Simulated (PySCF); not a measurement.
Gas-phase reaction: WCl₆ + 6 NO → WO₃ + 3 Cl₂ + 3 N₂O

Method: PySCF energies plus ideal-gas RRHO corrections (1 bar). † marks an energy on the PBE0/def2-TZVP geometry and frequencies; other levels use their own. Open shells (unrestricted): NO (multiplicity 2); the rest are closed-shell singlets. Spin-orbit splitting is ignored; it lowers the true energy and changes the entropy of NO. B3LYP is the form with VWN-RPA correlation. W: scalar-relativistic def2 core potential, no spin-orbit coupling.

```json
[
 {"level": "B3LYP/def2-TZVP†", "ΔH°(298 K), kJ": "(withheld)"},
 {"level": "BLYP/def2-TZVP†", "ΔH°(298 K), kJ": "(withheld)"},
 {"level": "HF/def2-TZVP†", "ΔH°(298 K), kJ": "378"},
 {"level": "M06-2X/def2-TZVP†", "ΔH°(298 K), kJ": "-111"},
 {"level": "PBE/def2-SVP", "ΔH°(298 K), kJ": "-179"},
 {"level": "PBE0/def2-SVP†", "ΔH°(298 K), kJ": "(withheld)"}
]
```

### Question
Some entries are withheld; supply them.

### Answer

- B3LYP/def2-TZVP†, ΔH°(298 K), kJ: -136
- BLYP/def2-TZVP†, ΔH°(298 K), kJ: -219
- PBE0/def2-SVP†, ΔH°(298 K), kJ: -37
